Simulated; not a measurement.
Bond stretch in AsH, triplet.

- CASSCF(6,5)/cc-pVDZ

The active space was taken from AVAS on the full valence shells. The lowest solution found at each distance is kept, so the active orbitals can change their character along the curve. Natural occupation numbers of the active orbitals:

| R / Å | occupations |
|---|---|
| 1.15 | 1.99 1.99 1.00 1.00 0.02 |
| 1.22 | 1.99 1.99 1.00 1.00 0.02 |
| 1.30 | 1.99 1.98 1.00 1.00 0.02 |
| 1.36 | 1.99 1.98 1.00 1.00 0.03 |
| 1.44 | 1.99 1.98 1.00 1.00 0.03 |
| 1.47 | 1.99 1.97 1.00 1.00 0.03 |
| 1.53 | 2.00 1.97 1.00 1.00 0.04 |
| 1.60 | 2.00 1.96 1.00 1.00 0.04 |
| 1.62 | 2.00 1.96 1.00 1.00 0.04 |
| 1.69 | 2.00 1.95 1.00 1.00 0.05 |
| 1.76 | 2.00 1.94 1.00 1.00 0.06 |
| 1.91 | 2.00 1.91 1.00 1.00 0.09 |
| 2.08 | 2.00 1.86 1.00 1.00 0.14 |
| 2.29 | 2.00 1.77 1.00 1.00 0.23 |
| 2.54 | 2.00 1.63 1.00 1.00 0.37 |
| 2.73 | 2.00 1.51 1.00 1.00 0.49 |
| 3.05 | 2.00 1.33 1.00 1.00 0.67 |
| 3.37 | 2.00 1.21 1.00 1.00 0.79 |
| 3.79 | 2.00 1.11 1.00 1.00 0.89 |
| 4.16 | 2.00 1.07 1.00 1.00 0.93 |
| 4.57 | 2.00 1.04 1.00 1.00 0.96 |
| 5.34 | 2.00 1.01 1.00 1.00 0.99 |
| 6.12 | 2.00 1.00 1.00 1.00 1.00 |
